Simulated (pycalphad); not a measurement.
# Effect of Ni content in Cu-Ni

Source of the numbers: pycalphad with the COST 507 light-alloy database (1999); pressure 1 atm. The database dates from 1999; later assessments differ in places, in temperatures and in the compounds included. Amounts are mole fractions of atoms.

```json
[
 {"alloy": "Cu-0.1Ni (at.%)", "liquidus (K)": "1358", "first solid": "FCC_A1", "solidus (K)": "1358", "phases at 950 K": "FCC_A1 1.00"},
 {"alloy": "Cu-0.41Ni (at.%)", "liquidus (K)": "___", "first solid": "FCC_A1", "solidus (K)": "___", "phases at 950 K": "FCC_A1 1.00"},
 {"alloy": "Cu-0.82Ni (at.%)", "liquidus (K)": "1363", "first solid": "FCC_A1", "solidus (K)": "1361", "phases at 950 K": "FCC_A1 1.00"},
 {"alloy": "Cu-1.64Ni (at.%)", "liquidus (K)": "1368", "first solid": "FCC_A1", "solidus (K)": "1364", "phases at 950 K": "FCC_A1 1.00"}
]
```

**Question.** Complete the blanks.

**Answer.** 
- Cu-0.41Ni (at.%), liquidus (K): 1360
- Cu-0.41Ni (at.%), solidus (K): 1359

FCC_A1 is fcc.
